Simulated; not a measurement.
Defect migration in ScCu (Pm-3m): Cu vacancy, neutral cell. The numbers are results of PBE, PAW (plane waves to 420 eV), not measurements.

Cell of 36 host sites held at the relaxed PBE lattice; a 2×2×3 k-point mesh shifted by half a step; Fermi-Dirac width 0.10 eV, spin-restricted; finite-size errors left in. No zero-point or tunnelling terms. Forms of the defect that were not tried may lie lower.

Image 2 of the converged band (a nearby Cu atom hops onto the vacant site), 1.32 eV above the start, with the true forces in eV/Å:

```xyz
35
Lattice="9.780 0.000 0.000 0.000 9.780 0.000 0.000 0.000 6.520" Properties=species:S:1:pos:R:3:forces:R:3 pbc="T T T"
Sc     1.582     1.779     1.707   -0.1222   -0.1297   -0.0776
Sc     1.584     1.765     4.837   -0.1161   -0.1231    0.0804
Sc     1.619     4.887     1.648   -0.0280   -0.0055    0.0137
Sc     1.620     4.886     4.873   -0.0147   -0.0020   -0.0071
Sc     1.579     7.994     1.707   -0.1268    0.1197   -0.0759
Sc     1.586     8.007     4.836   -0.1214    0.1191    0.0792
Sc     4.806     1.575     1.610   -0.0486   -0.0065   -0.0150
Sc     4.811     1.575     4.915   -0.0445   -0.0031    0.0170
Sc     4.951     4.884     1.628   -0.0371   -0.0008   -0.0015
Sc     4.946     4.883     4.911   -0.0257    0.0058   -0.0116
Sc     4.806     8.194     1.611   -0.0484    0.0075   -0.0152
Sc     4.811     8.194     4.916   -0.0513    0.0078    0.0153
Sc     8.185     1.584     1.615   -0.0782    0.0075   -0.0040
Sc     8.178     1.582     4.911   -0.0744    0.0155    0.0029
Sc     8.079     4.887     1.625   -0.0237   -0.0042    0.0095
Sc     8.064     4.884     4.907   -0.0166    0.0000   -0.0088
Sc     8.182     8.186     1.619   -0.0827   -0.0178   -0.0064
Sc     8.179     8.189     4.915   -0.0786   -0.0148    0.0001
Cu     0.090    -0.003     3.266   -0.0840   -0.0049    0.0028
Cu    -0.059     3.413    -0.007   -0.0350    0.0052    0.0068
Cu    -0.147     3.323     3.277    0.0087   -0.0003   -0.0004
Cu    -0.061     6.358    -0.009   -0.0257   -0.0034    0.0064
Cu    -0.147     6.450     3.282    0.0068   -0.0036   -0.0031
Cu     2.266    -0.005     0.025    1.6983    0.0087   -0.0052
Cu     3.103    -0.005     3.260   -0.0439    0.0034   -0.0030
Cu     3.293     3.377     0.003   -0.0411   -0.0875    0.0044
Cu     3.378     3.310     3.269   -0.0749   -0.0336   -0.0027
Cu     3.289     6.395     0.008   -0.0237    0.0839   -0.0037
Cu     3.378     6.459     3.263   -0.0722    0.0368    0.0067
Cu     6.522    -0.005     0.007   -0.0138    0.0000    0.0090
Cu     6.503    -0.005     3.257   -0.0276    0.0016    0.0045
Cu     6.506     3.128     0.015   -0.0395    0.0152   -0.0069
Cu     6.507     3.085     3.256   -0.0397    0.0068    0.0032
Cu     6.499     6.639     0.011   -0.0212   -0.0060   -0.0067
Cu     6.503     6.681     3.265   -0.0326    0.0023   -0.0073
```
